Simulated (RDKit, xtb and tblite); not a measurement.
Torsional profile of SMILES CC(C)C[SiH3]. Scanned: dihedral C1–C2–C4–Si5; all other coordinates were relaxed at GFN2-xTB. Heavy atoms are numbered in the order of the SMILES CC(C)C[SiH3], hydrogens after them in the order of the atoms that carry them; the mirror image has the same energies with the sign of each dihedral reversed.

GFN2-xTB (xtb and tblite); MMFF94 // GFN2-xTB (RDKit).

Energies relative to the lowest point of each profile, in kcal/mol:

```tsv
φ / °	GFN2-xTB
-120	3.7
-105	2.9
-90	1.4
0	3.8
30	1.8
45	0.6
60	0.0
75	0.2
90	0.9
105	1.8
120	2.2
135	1.7
```

Problem. Predict the corresponding MMFF94 column.

Solution. -120: 7.6; -105: 6.3; -90: 4.2; 0: 7.7; 30: 5.0; 45: 2.8; 60: 1.0; 75: 0.0; 90: 0.6; 105: 1.7; 120: 2.2; 135: 1.5 (kcal/mol).

MMFF94 has few fitted parameters for silicon.
